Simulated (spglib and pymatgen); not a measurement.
# NaGdSe$_{2}$ structure problem

Space group R-3m, hexagonal axes (No. 166); a = 4.1707 Å, b = 4.1707 Å, c = 20.7370 Å, α = 90.00°, β = 90.00°, γ = 120.00°

```csv
atom,site,symmetry,x,y,z
Na,3b,-3m,0.0000,0.0000,0.5000
Gd,3a,-3m,0.0000,0.0000,0.0000
Se,6c,3m,0.0000,0.0000,0.2555
```

Task: List the strongest reflections for Cu Kα radiation (λ = 1.54184 Å).

Result: Simulated powder pattern, Cu Kα, λ = 1.54184 Å (kinematic, ideal powder, no thermal factors, no anomalous dispersion; the 30 strongest lines at most, above 1 %, up to 2θ = 90°):

```csv
2θ (°),d (Å),I/Imax (%),hkl
12.81,6.912,46,(0003)
25.02,3.558,21,(1 0 -1 1)
30.16,2.964,100,(1 0 -1 4)
32.88,2.724,7.4,(0 1 -1 5)
39.34,2.291,12,(1 0 -1 7)
42.95,2.106,37,(0 1 -1 8)
43.39,2.085,37,(1 1 -2 0)
45.43,1.996,12,(1 1 -2 3)
50.74,1.799,3.3,(0 2 -2 1)
52.99,1.728,6.3,(0 0 0 12)
53.75,1.705,19,(0 2 -2 4)
54.94,1.671,5.9,(0 1 -1 11)
55.50,1.656,1.7,(2 0 -2 5)
59.82,1.546,1.8,(1 1 -2 9)
59.99,1.542,3.6,(0 2 -2 7)
62.70,1.482,12,(2 0 -2 8)
67.79,1.382,1.3,(0 0 0 15)
68.93,1.362,2.7,(2 1 -3 1)
70.81,1.331,16,(1 1 -2 12)
71.46,1.320,16,(2 1 -3 4)
72.48,1.304,2.6,(2 0 -2 11)
72.95,1.297,1.6,(1 2 -3 5)
76.89,1.240,3.6,(2 1 -3 7)
78.39,1.220,5.5,(1 0 -1 16)
79.32,1.208,12,(1 2 -3 8)
79.63,1.204,6.1,(3 0 -3 0)
81.08,1.186,2.4,(3 0 -3 3)+(0 3 -3 3)
83.99,1.152,4.4,(1 1 -2 15)
88.41,1.106,3.3,(1 2 -3 11)
```

Coordinates from mp-999489 of the Materials Project (computed, not measured). (spglib and pymatgen; tolerance 0.01 Å.)
